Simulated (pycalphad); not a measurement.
Computed with pycalphad from the COST 507 light-alloy database (1999), at 1 atm. These are 1990s assessments: newer ones move some temperatures and phases. Phase fractions are per mole of atoms.

Task: Give the equilibrium state of Mg-62.1Y (at.%) at 1000 K.

Result: MGY_GAMMA, fraction 0.668, with 49.9 Y at.%; hcp, fraction 0.332, with 86.5 Y at.%.

Task: Give the equilibrium state of Mg-62.1Y (at.%) at 1150 K.

Result: bcc, fraction 0.819, with 64.8 Y at.%; MGY_GAMMA, fraction 0.181, with 49.7 Y at.%.

Database names, with the compositions (at.%) that they take in these runs: MGY_GAMMA: Mg 50 Y 50.
